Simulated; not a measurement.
Job for the program: R-B3LYP/def2-TZVPPD on AsH3 (SMILES [AsH3]). Files ending in .json are basis or fitting sets from the Basis Set Exchange.

Input for the program:
```yaml
crystal:
  periodic: [false, false, false]
  atoms:
    - {symbol: As, position_ang: [-0.02392984, -0.11654926, 0.02465880]}
    - {symbol: H, position_ang: [-0.03194475, 1.40128088, 0.02419695]}
    - {symbol: H, position_ang: [-0.13699291, -0.20692804, -1.49649197]}
    - {symbol: H, position_ang: [1.49145075, -0.20073349, 0.00587807]}
basis:
  gaussian:
    orbitals: def2-TZVPPD.json
hamiltonian:
  xc: {name: B3LYP}
scf: {lower_state_search: off}
```

The head of its log:

```
Functional definition: B3LYP
[...]
these checks for a lower state are left out or cut short: stability, starts, cluster_reference, orbital_swaps, neighbouring_geometries, increment
integrals: 0.02 GiB planned
609 factors; their error is unknown
mean field: 0.27 GiB planned
mean field evaluation 1: about -60890.7358 eV, gradient 1.3e1 eV
mean field evaluation 2: about -60890.9673 eV, gradient 8.0e0 eV
```

**Question.** Give the final energy of this run.

**Answer.** -2237.7116 hartree.
